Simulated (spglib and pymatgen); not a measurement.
This cell was written in a non-standard basis with a shifted origin.

```
BaYCo4O7
1.0
   -9.88852    -2.38838     6.78753
  -11.44526    -1.23610    -4.12745
    2.15953    -3.41971     4.96031
Ba Co O Y
2 8 14 2
Direct
  0.49851   0.56307   0.06874
  0.16518   0.39640   0.56874
  0.49356   0.77500   0.78314
  0.83184   0.19268   0.03168
  0.83184   0.69268   0.53168
  0.17012   0.59844   0.26830
  0.00098   0.26758   0.27572
  0.66270   0.10586   0.28314
  0.00098   0.26758   0.76830
  0.66270   0.10586   0.77572
  0.34036   0.49972   0.84724
  0.49752   0.58685   0.59301
  0.32333   0.01675   0.87278
  0.32333   0.01675   0.34724
  0.83184   0.99419   0.83319
  0.66468   0.91969   0.59153
  0.84887   0.49121   0.82169
  0.99900   0.08537   0.09153
  0.83184   0.49419   0.33319
  0.34036   0.49972   0.32169
  0.66468   0.91969   0.09301
  0.16616   0.41821   0.09004
  0.99900   0.08537   0.59004
  0.81481   0.02527   0.37278
  0.16518   0.79266   0.96500
  0.49851   0.95933   0.46500
```

Task: What is the symmetry of this crystal? Give space group, standard cell and sites.

Result: Hexagonal, point group 6mm, Pearson symbol hP26; the primitive cell holds 26 atoms. Sites, in one of the equivalent choices of origin:

Space group P6₃mc (No. 186); a = b = 6.400 Å, c = 10.421 Å, α = β = 90.00°, γ = 120.00°

```csv
atom,site,symmetry,x,y,z
Ba,2b,3m.,0.6667,0.3333,0.4835
Y,2b,3m.,0.3333,0.6667,0.3798
Co,2a,3m.,0.0000,0.0000,0.4464
Co,6c,.m.,0.3383,0.1691,0.1905
O,6c,.m.,0.5085,0.0170,0.2620
O,6c,.m.,0.3343,0.1672,0.0063
O,2a,3m.,0.0000,0.0000,0.2480
```

Structure: Materials Project mp-19151, relaxed with DFT. Worked out with spglib and pymatgen to 0.01 Å.
